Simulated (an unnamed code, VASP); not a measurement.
# Te3MoIrS (1T-IrSTe under 2H-MoTe2, AB) in two plane-wave programs, part 2 of 2

Aim: how closely do two programs agree when they are given the same cell, functional and k mesh? Of the first pair: The structure shown is the start of the unnamed-code relaxation below; VASP solves that cell, so the two are compared at the walk's first step.

VASP 6.6.1 and the unnamed code.

So far: The starting structure; the unnamed code: relaxation, PBEsol with D3(BJ).

**3. VASP: single point, PBEsol with D3(BJ), start cell, pair 1**

Level of this step: PBEsol with D3(BJ), zero-moment start; plane waves and PAW (Te, Ir, S, Mo_sv) (VASP).

The same cell, functional, mesh and smearing now go to VASP, with its own data sets.

Lines of VASP's logs that name or quote its potential files are left out.

INCAR reads:

```
SYSTEM = Te3MoIrS
PREC = Accurate
ENCUT = 400
EDIFF = 1E-06
NELM = 200
ISMEAR = -1
SIGMA = 0.05
LREAL = .FALSE.
ALGO = Normal
GGA = PS
IVDW = 12
NBANDS = 32
ISPIN = 2
MAGMOM = -0 0 0 0 -0 -0
LASPH = .TRUE.
LMAXMIX = 4
LORBIT = 11
LWAVE = .FALSE.
LCHARG = .FALSE.
ISIF = 2
LDIPOL = .TRUE.
IDIPOL = 3
DIPOL = 0.5 0.5 0.496
LVHAR = .TRUE.
GGA_COMPAT = .FALSE.
NELMDL = -8
KPAR = 2
```

POSCAR reads:

```
Te3MoIrS
1.0
    3.5655280000      0.0000000000      0.0000000000
   -1.7827640000      3.0878380000      0.0000000000
    0.0000000000      0.0000000000     50.4057110000
Te Ir S Mo
3 1 1 1
Direct
    0.6666666127      0.3333332254      0.4037240939
    0.6666666127      0.3333332254      0.5214014142
    0.6666666127      0.3333332254      0.5962759061
    0.0000000000      0.0000000000      0.4372097836
    0.3333333873      0.6666667746      0.4589084955
    0.3333333873      0.6666667746      0.5588386602
```

KPOINTS reads:

```
Automatic mesh
0
Gamma
12 12 1
0 0 0
```

Potentials, in the order of the species: Te, Ir, S and Mo_sv (PBE family, release 64).

Run with:

```bash
> mpirun -np 2 vasp_std
```

Numbers of over 12 decimals in the logs are rounded to 6 here.

Output:

```text
[banner, memory and clock lines left out]
running    2 mpi-ranks, on    1 nodes
 distrk:  each k-point on    1 cores,    2 groups
 distr:  one band on    1 cores,    1 groups

 POSCAR found type information on POSCAR TeIrS Mo
 POSCAR found :  4 types and       6 ions
|                                                                             |
|               ----> ADVICE to this user running VASP <----                  |
|                                                                             |
|     You enforced a specific xc type in the INCAR file but a different       |
|     [... a line on the potential file left out ...]
|     I HOPE YOU KNOW WHAT YOU ARE DOING!                                     |
|                                                                             |

 LDA part: xc-table for (Slater+PW92), standard interpolation
|                                                                             |
|           W    W    AA    RRRRR   N    N  II  N    N   GGGG   !!!           |
|           W    W   A  A   R    R  NN   N  II  NN   N  G    G  !!!           |
|           W    W  A    A  R    R  N N  N  II  N N  N  G       !!!           |
|           W WW W  AAAAAA  RRRRR   N  N N  II  N  N N  G  GGG   !            |
|           WW  WW  A    A  R   R   N   NN  II  N   NN  G    G                |
|           W    W  A    A  R    R  N    N  II  N    N   GGGG   !!!           |
|                                                                             |
|     One of the lattice vectors is very long (>50 A), but AMIN is rather     |
|     large. This can spoil convergence since charge sloshing might occur     |
|     along the long lattice vector. If problems with convergence are         |
|     observed, try to decrease AMIN to a smaller value (e.g. 0.01).          |
|     Note: This warning only applies if the self-consistency cycle is        |
|     used.                                                                   |
|                                                                             |

 POSCAR, INCAR and KPOINTS ok, starting setup
 FFT: planning ... GRIDC
 FFT: planning ... GRID_SOFT
 FFT: planning ... GRID
 WAVECAR not read
 entering main loop
       N       E                     dE             d eps       ncg     rms          rms(c)
DAV:   1     0.301313686788E+03    0.30131E+03   -0.16540E+04  3040   0.868E+02
DAV:   2    -0.613108417393E+01   -0.30744E+03   -0.29315E+03  3360   0.228E+02
DAV:   3    -0.379959178013E+02   -0.31865E+02   -0.31076E+02  3136   0.695E+01
DAV:   4    -0.391604997214E+02   -0.11646E+01   -0.11476E+01  3384   0.152E+01
DAV:   5    -0.391864466069E+02   -0.25947E-01   -0.25878E-01  3280   0.224E+00
DAV:   6    -0.391872279911E+02   -0.78138E-03   -0.78130E-03  3496   0.378E-01
DAV:   7    -0.391872564947E+02   -0.28504E-04   -0.28503E-04  3424   0.645E-02
DAV:   8    -0.391872573710E+02   -0.87633E-06   -0.87611E-06  2928   0.966E-03    0.233E+01
DAV:   9    -0.382785076531E+02    0.90875E+00   -0.56461E+00  2952   0.186E+01    0.111E+01
DAV:  10    -0.388799301328E+02   -0.60142E+00   -0.46899E+00  2632   0.153E+01    0.905E+00
DAV:  11    -0.451967570812E+02   -0.63168E+01   -0.28905E+01  3376   0.206E+01    0.205E+01
DAV:  12    -0.380902365318E+02    0.71065E+01   -0.18637E+01  3600   0.216E+01    0.394E+00
DAV:  13    -0.377751220975E+02    0.31511E+00   -0.13326E+00  2888   0.492E+00    0.207E+00
DAV:  14    -0.378032936819E+02   -0.28172E-01   -0.17138E-01  2944   0.237E+00    0.178E+00
[...]
DAV:  34    -0.377167958212E+02    0.20837E-05   -0.67545E-07  1864   0.417E-03    0.554E-02
DAV:  35    -0.377167902046E+02    0.56166E-05   -0.21405E-06  2080   0.106E-02    0.417E-02
DAV:  36    -0.377167765533E+02    0.13651E-04   -0.56983E-05  3488   0.655E-02    0.243E-02
DAV:  37    -0.377167854508E+02   -0.88976E-05   -0.11473E-05  2832   0.169E-02    0.126E-02
DAV:  38    -0.377167883505E+02   -0.28996E-05   -0.18885E-06  2544   0.687E-03    0.138E-02
DAV:  39    -0.377167862349E+02    0.21156E-05   -0.77565E-07  1824   0.840E-03    0.114E-02
DAV:  40    -0.377167842487E+02    0.19862E-05   -0.15325E-06  2016   0.989E-03    0.779E-03
DAV:  41    -0.377167841222E+02    0.12654E-06   -0.26743E-06  2192   0.113E-02
   1 F= -.39935146E+02 E0= -.39925783E+02  d E =-.187262E-01  mag=    -0.0000
```

From OUTCAR (step 3):

```text
ion  position               nearest neighbor table
   1  0.667  0.333  0.404-   4 2.66   4 2.66   4 2.66
   2  0.667  0.333  0.521-   6 2.79   6 2.79   6 2.79
   3  0.667  0.333  0.596-   6 2.79   6 2.79   6 2.79
   4  0.000  0.000  0.437-   5 2.33   5 2.33   5 2.33   1 2.66   1 2.66   1 2.66
   5  0.333  0.667  0.459-   4 2.33   4 2.33   4 2.33
   6  0.333  0.667  0.559-   3 2.79   2 2.79   3 2.79   3 2.79   2 2.79   2 2.79

  LATTYP: Found a hexagonal cell.
 ALAT       =     3.5655280000
 C/A-ratio  =    14.1369555926

 Subroutine GETGRP returns: Found  6 space group operations
 (whereof  6 operations were pure point group operations)

The static configuration has the point symmetry C_3v.

 Found     19 irreducible k-points:

   k-points           NKPTS =     19   k-points in BZ     NKDIM =     19   number of bands    NBANDS=     32

   dimension x,y,z NGX =    24 NGY =   24 NGZ =  336
   dimension x,y,z NGXF=    48 NGYF=   48 NGZF=  672

   ENCUT  =  400.0 eV  29.40 Ry    5.42 a.u.   5.81  5.81 82.20*2*pi/ulx,y,z

   NELECT =      47.0000    total number of electrons

 k-points in reciprocal lattice and weights: Automatic mesh
   0.00000000  0.00000000  0.00000000       0.007
   0.08333333  0.00000000  0.00000000       0.042
   0.16666667  0.00000000  0.00000000       0.042
   0.25000000  0.00000000  0.00000000       0.042
   0.33333333  0.00000000  0.00000000       0.042
   0.41666667  0.00000000  0.00000000       0.042
   0.50000000  0.00000000  0.00000000       0.021
   0.08333333  0.08333333  0.00000000       0.042
   0.16666667  0.08333333  0.00000000       0.083
[...]
0.33333333  0.25000000  0.00000000       0.083
   0.33333333  0.33333333  0.00000000       0.014

 dipolmoment           0.000000      0.000000      0.010564 electrons x Angstroem

 average (electrostatic) potential at core
       1 -96.1712       2 -95.6354       3 -95.6005       4 -59.7906       5 -94.0167
       6 -83.0105

 E-fermi :  -1.6092

 spin component 1
 k-point     1 :       0.0000    0.0000    0.0000
  band No.  band energies     occupation
    ...
     17      -3.1001      1.00000
     18      -3.1001      1.00000
     19      -2.4189      1.00000
     20      -2.4189      1.00000
     21      -2.4012      1.00000
     22      -1.4744      0.06319
     23      -1.3907      0.01249
     24      -1.3907      0.01249
     25       1.2061      0.00000
     26       1.2061      0.00000
    ...

 k-point     2 :       0.0833    0.0000    0.0000
  band No.  band energies     occupation
    ...
     18      -3.0261      1.00000
     19      -2.5406      1.00000
     20      -2.5128      1.00000
     21      -2.3768      1.00000
     22      -2.0723      0.99991
     23      -1.3566      0.00635
     24      -1.0025      0.00001
     25       0.8100      0.00000
     26       0.8885      0.00000
     27       1.1834      0.00000
    ...

 k-point     3 :       0.1667    0.0000    0.0000
  band No.  band energies     occupation
    ...
     18      -2.8404      1.00000
     19      -2.8371      1.00000
     20      -2.8179      1.00000
     21      -2.5490      1.00000
     22      -2.3222      1.00000
     23      -1.3700      0.00828
     24      -1.1197      0.00006
     25       0.0848      0.00000
     26       0.2673      0.00000
     27       0.4416      0.00000
    ...

 k-point     4 :       0.2500    0.0000    0.0000
  band No.  band energies     occupation
    ...
     20      -2.8260      1.00000
     21      -2.5214      1.00000
     22      -2.4932      1.00000
     23      -1.7083      0.87890
     24      -1.6200      0.55375
     25      -0.4016      0.00000
     26       0.0305      0.00000
     27       0.2957      0.00000
     28       0.5367      0.00000
     29       1.1100      0.00000
    ...

 k-point     5 :       0.3333    0.0000    0.0000
  band No.  band energies     occupation
    ...
     20      -3.0865      1.00000
     21      -2.6315      1.00000
     22      -2.2300      1.00000
     23      -2.1139      0.99996
     24      -2.0896      0.99993
     25      -0.3793      0.00000
     26      -0.0605      0.00000
     27       0.1927      0.00000
     28       0.8150      0.00000
     29       1.0921      0.00000
    ...

 k-point     6 :       0.4167    0.0000    0.0000
  band No.  band energies     occupation
    ...
     20      -3.2255      1.00000
     21      -2.6740      1.00000
     22      -2.5862      1.00000
     23      -2.5035      1.00000
     24      -1.9903      0.99951
     25      -0.2491      0.00000
     26      -0.1810      0.00000
     27       0.4982      0.00000
     28       1.1208      0.00000
     29       1.1378      0.00000
    ...

 Edisp (eV)   -2.21836

  Total      -4.61639    -4.61639    -6.32443    -0.00000     0.00000    -0.00000
  in kB     -13.32769   -13.32769   -18.25887    -0.00000     0.00000    -0.00000
  external pressure =      -14.97 kB  Pullay stress =        0.00 kB

  energy-cutoff  :      400.00
  volume of cell :      554.96
      direct lattice vectors                 reciprocal lattice vectors
     3.565528000  0.000000000  0.000000000     0.280463370  0.161925593  0.000000000
    -1.782764000  3.087838000  0.000000000     0.000000000  0.323851186  0.000000000
     0.000000000  0.000000000 50.405711000     0.000000000  0.000000000  0.019839022

 POSITION                                       TOTAL-FORCE (eV/Angst)
 -----------------------------------------------------------------------------------
      1.78276      1.02928     20.35000         0.000000      0.000000     -0.297626
      1.78276      1.02928     26.28161         0.000000     -0.000000      1.163043
      1.78276      1.02928     30.05571         0.000000      0.000000     -1.427355
      0.00000      0.00000     22.03787         0.000000     -0.000000      0.412970
      0.00000      2.05856     23.13161         0.000000     -0.000000      0.221838
      0.00000      2.05856     28.16866        -0.000000     -0.000000     -0.072871
 -----------------------------------------------------------------------------------
    total drift:                                0.000000     -0.000550     -0.000597

  FREE ENERGIE OF THE ION-ELECTRON SYSTEM (eV)
  ---------------------------------------------------
  free  energy   TOTEN  =       -39.9351460355 eV

  energy  without entropy=      -39.9164198346  energy(sigma->0) =      -39.92578294

 vacuum level on the upper side and lower side of the slab         3.140         2.967

 total charge
# of ion       s       p       d       tot
------------------------------------------
    1        1.396   1.922   0.063   3.380
    2        1.389   1.921   0.053   3.363
    3        1.385   1.940   0.051   3.376
    4        0.661   0.666   7.182   8.509
    5        1.342   2.255   0.000   3.596
    6        2.239   6.123   3.882  12.243
--------------------------------------------------
tot          8.411  14.826  11.231  34.468

 magnetization (x)
# of ion       s       p       d       tot
------------------------------------------
    1        0.000  -0.000  -0.000  -0.000
    2        0.000   0.000  -0.000   0.000
    3       -0.000  -0.000   0.000  -0.000
    4       -0.000  -0.000  -0.000  -0.000
    5        0.000   0.000   0.000   0.000
    6       -0.000   0.000   0.000   0.000
--------------------------------------------------
tot          0.000  -0.000  -0.000  -0.000

[... 1 further part left out ...]
```

This run allows spin, but its moments start at zero, where symmetry between the spins tends to hold them, although Ir and Mo can carry a moment. Its electron count is odd, so without a moment it is a metal by construction.

**4. Comparison**

Known differences besides the potentials themselves: the unnamed code cuts the interaction across the vacuum, VASP repeats the sheet with a dipole correction (LDIPOL); the data sets hold 85 valence electrons in the unnamed code (on its default PAW (the set named soft_2) files) and 47 in VASP; the cutoff is 420 eV in the unnamed code and 400 eV in VASP; the unnamed code makes its cores anew for this functional, VASP keeps those of its PBE data sets. Total energies have different zeros and are not compared.

Forces (eV/Å; atoms numbered as in POSCAR):

```csv
atom,"unnamed code x, y, z","VASP x, y, z"
Te1,"0.000, 0.000, -0.272","0.000, 0.000, -0.298"
Te2,"0.000, 0.000, 1.181","0.000, 0.000, 1.163"
Te3,"0.000, 0.000, -1.448","0.000, 0.000, -1.427"
Ir4,"0.000, 0.000, 0.458","0.000, 0.000, 0.413"
S5,"0.000, 0.000, 0.154","0.000, 0.000, 0.222"
Mo6,"0.000, 0.000, -0.072","0.000, 0.000, -0.073"
```

The forces differ by 21 meV/Å r.m.s., which is 4.7 % of the r.m.s. force of 0.454 eV/Å (both taken over all components). Moments aren't recorded for both runs of this pair, so they may hold unlike magnetic states. Where the cell holds vacuum, a pressure given here is an average over it and none of the material.

**5. The unnamed code: relaxation, PBEsol with D3(BJ)**

This run makes the geometry at which the two programs are then compared.

The structure compared here is the end of the unnamed-code relaxation.

This is the run of step 2 again, met here at its other cell.

**6. VASP: single point, PBEsol with D3(BJ), relaxed cell, pair 2**

The same cell, functional, mesh and smearing now go to VASP, with its own data sets.

INCAR is that of step 3.

POSCAR reads:

```
Te3MoIrS
1.0
    3.4504351171      0.0000000000      0.0000000000
   -1.7252175585      2.9881644655      0.0000000000
    0.0000000000      0.0000000000     50.4057112802
Te Ir S Mo
3 1 1 1
Direct
    0.6666666667      0.3333333333      0.4061163320
    0.6666666667      0.3333333333      0.5178962883
    0.6666666667      0.3333333333      0.5896390381
    0.0000000000      0.0000000000      0.4433359935
    0.3333333333      0.6666666667      0.4656432125
    0.3333333333      0.6666666667      0.5537274602
```

KPOINTS is that of step 3.

Run with:

```bash
> mpirun -np 2 vasp_std
```

Output:

```text
[banner, memory and clock lines left out]
running    2 mpi-ranks, on    1 nodes
[...]
[... a notice as in an earlier step ...]

 LDA part: xc-table for (Slater+PW92), standard interpolation
 [... a notice as in an earlier step ...]

 POSCAR, INCAR and KPOINTS ok, starting setup
[...]
entering main loop
       N       E                     dE             d eps       ncg     rms          rms(c)
DAV:   1     0.307113402239E+03    0.30711E+03   -0.16870E+04  3040   0.877E+02
DAV:   2    -0.697282260706E+01   -0.31409E+03   -0.29846E+03  3312   0.232E+02
DAV:   3    -0.380501722971E+02   -0.31077E+02   -0.30258E+02  3168   0.699E+01
DAV:   4    -0.391349210120E+02   -0.10847E+01   -0.10726E+01  3400   0.149E+01
[...]
DAV:  29    -0.378631680478E+02   -0.28263E-05   -0.18467E-08  1760   0.399E-04    0.384E-04
DAV:  30    -0.378631704616E+02   -0.24138E-05   -0.78013E-08  1880   0.548E-04    0.240E-04
DAV:  31    -0.378631710609E+02   -0.59935E-06   -0.91562E-09  1704   0.281E-04
   1 F= -.40357377E+02 E0= -.40354405E+02  d E =-.594403E-02  mag=     0.0000
```

Hardware: 2 MPI ranks of Intel Xeon 6975P-C (Granite Rapids), shared host.

From OUTCAR (step 6):

```text
 Edisp (eV)   -2.49421

  Total       0.16152     0.16152     0.16868     0.00000     0.00000    -0.00000
  in kB       0.49793     0.49793     0.52001     0.00000     0.00000    -0.00000
  external pressure =        0.51 kB  Pullay stress =        0.00 kB

 POSITION                                       TOTAL-FORCE (eV/Angst)
 -----------------------------------------------------------------------------------
      1.72522      0.99605     20.47058        -0.000000      0.000000     -0.022508
      1.72522      0.99605     26.10493        -0.000000      0.000000     -0.027306
      1.72522      0.99605     29.72118        -0.000000      0.000000      0.031612
      0.00000      0.00000     22.34667        -0.000000      0.000000     -0.074667
     -0.00000      1.99211     23.47108        -0.000000     -0.000000      0.092388
     -0.00000      1.99211     27.91103         0.000000     -0.000000      0.000480
 -----------------------------------------------------------------------------------
    total drift:                                0.000000     -0.000000     -0.000149

  FREE ENERGIE OF THE ION-ELECTRON SYSTEM (eV)
  ---------------------------------------------------
  free  energy   TOTEN  =       -40.3573770751 eV

  energy  without entropy=      -40.3514330446  energy(sigma->0) =      -40.35440506

 magnetization (x)
# of ion       s       p       d       tot
------------------------------------------
    1       -0.000  -0.000  -0.000  -0.000
    2        0.000  -0.000   0.000  -0.000
    3       -0.000  -0.000   0.000  -0.000
    4        0.000   0.000  -0.000  -0.000
    5       -0.000  -0.000   0.000  -0.000
    6       -0.000   0.000  -0.000  -0.000
--------------------------------------------------
tot         -0.000  -0.000  -0.000  -0.000

[... 1 part as in an earlier step ...]

[... 2 further parts left out ...]
[key lines of the parts left out:]
E-fermi :  -1.2051
```

**7. Side by side**

What differs besides the data sets and the points named for the pairs above, as far as they apply: the data sets hold 85 valence electrons in the unnamed code (on its default PAW (the set named soft_2) files) and 47 in VASP. Total energies have different zeros and are not compared.

Forces (eV/Å; atoms numbered as in POSCAR):

```csv
atom,"unnamed code x, y, z","VASP x, y, z"
Te1,"0.000, 0.000, 0.000","0.000, 0.000, -0.023"
Te2,"0.000, 0.000, -0.001","0.000, 0.000, -0.027"
Te3,"0.000, 0.000, 0.000","0.000, 0.000, 0.032"
Ir4,"0.000, 0.000, -0.001","0.000, 0.000, -0.075"
S5,"0.000, 0.000, 0.001","0.000, 0.000, 0.092"
Mo6,"0.000, 0.000, 0.001","0.000, 0.000, 0.000"
```

The forces differ by 30 meV/Å r.m.s., where the r.m.s. force is 0.000 eV/Å in the unnamed code and 0.030 eV/Å in VASP: the atoms lie near their places of rest in the unnamed code, so a percentage would say little (all taken over all components). Where the cell holds vacuum, a pressure given here is an average over it and none of the material.

**8. Summary of results**

```yaml
r_m_s_force_difference_single_point_pbesol_with_d3_bj_start_cell_pair_1: 4.7 % of the r.m.s. force
r_m_s_force_difference_single_point_pbesol_with_d3_bj_relaxed_cell_pair_2: 30 meV/Å
```

**Reading.** The r.m.s. force difference is 30 meV/Å (single point, PBEsol with D3(BJ), relaxed cell, pair 2), beyond the 12 meV/Å picked in this series as the mark of a large difference. The data sets hold unlike numbers of valence electrons (85 in the unnamed code and 47 in VASP), so part of the differences may come from the potentials. What causes the difference of the single point, PBEsol with D3(BJ), start cell, pair 1 pair stays open here. What causes the difference of the single point, PBEsol with D3(BJ), relaxed cell, pair 2 pair stays open here. Such differences can come from data sets, numerical settings and the points named under the comparisons, not from the functional's error against experiment.

[Lines on the potential files, build, host, timing and source positions are cut from VASP's logs without a mark.]

[Logs are printed without paths, hosts, clocks, repeated set-up lines and the standing remarks that a program may print on its own settings, such as how far it seeks lower states.]

[Hosts, paths, dates, database ids (printed as entryN), source tags and the programs' standing remarks are cut or masked in the printed files.]

[VASP runs that did not converge can be left out without a line of their own.]
